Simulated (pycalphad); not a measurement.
Source of the numbers: pycalphad with the COST 507 light-alloy database (1999); pressure 1 atm. The database dates from 1999; later assessments differ in places, in temperatures and in the compounds included. Phase fractions are per mole of atoms.

Task: Give the equilibrium state of Al-2.38Li-3.32Cu (at.%) at 480 K.

Result: FCC_A1, fraction 0.884, with 0.46 Li, 0.03 Cu at.%; ALCULI_T1, fraction 0.062, with 25.0 Li, 25.0 Cu at.%; ALCULI_TB, fraction 0.055, with 8.0 Li, 32.0 Cu at.%.

Task: Give the equilibrium state of Al-2.38Li-3.32Cu (at.%) at 680 K.

Result: FCC_A1, fraction 0.913, with 1.8 Li, 0.58 Cu at.%; ALCULI_TB, fraction 0.087, with 8.0 Li, 32.0 Cu at.%.

Database names, with the compositions (at.%) that they take in these runs: ALCULI_TB: Al 60 Cu 32 Li 8; ALCULI_T1: Al 50 Li 25 Cu 25. FCC_A1 is fcc.
